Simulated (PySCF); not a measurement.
Homolysis of single bonds, series CF3-X. All species are isolated molecules in the gas phase. One relaxed conformer stands for each flexible species; it need not be the lowest. Strings in code marks are SMILES.

Calculation: B3LYP-D3(BJ)/def2-TZVP run with PySCF 2.14.0. B3LYP has the VWN-RPA correlation part, as in Gaussian. 

| species | dipole moment (D) | highest occupied spin orbital (eV) |
|---|---|---|
| radical fragment (`C[C](F)F`) | 2.02 | -6.21 |
| radical fragment (`[Br]`) | 0.00 | -8.51 |
| radical fragment (`B[C](F)F` (H–B–C–F torsion 180°)) | – | -7.06 |
| radical fragment (`[GeH3]`) | 0.11 | -6.05 |
| whole molecule (`[SeH]C(F)(F)F`) | 1.45 | – |
| radical fragment (`[AlH2]`) | 0.50 | -5.38 |
